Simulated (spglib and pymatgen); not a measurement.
**HgAsPd$_{5}$: one structure**

```
CELL_PARAMETERS angstrom
      4.02173     0.00000     0.00000
      0.00000     4.02173     0.00000
      0.00000     0.00000     7.09060
ATOMIC_POSITIONS crystal
  Hg 0.50000 0.50000 0.00000
  As 0.00000 0.00000 0.50000
  Pd 0.00000 0.00000 0.00000
  Pd 0.50000 0.00000 0.70767
  Pd 0.50000 0.00000 0.29233
  Pd 0.00000 0.50000 0.70767
  Pd 0.00000 0.50000 0.29233
```

Q: Write the same structure as an XYZ file.

A: 
```xyz
7
Lattice="4.0217 0.0000 0.0000 0.0000 4.0217 0.0000 0.0000 0.0000 7.0906" Properties=species:S:1:pos:R:3 pbc="T T T"
Hg     2.0109     2.0109     0.0000
As     0.0000     0.0000     3.5453
Pd     0.0000     0.0000     0.0000
Pd     2.0109     0.0000     5.0178
Pd     2.0109     0.0000     2.0728
Pd     0.0000     2.0109     5.0178
Pd     0.0000     2.0109     2.0728
```

The structure is the DFT-relaxed one (GGA, GGA+U or r2SCAN) of Materials Project entry mp-1077915. Analysis: spglib and pymatgen, 0.01 Å.
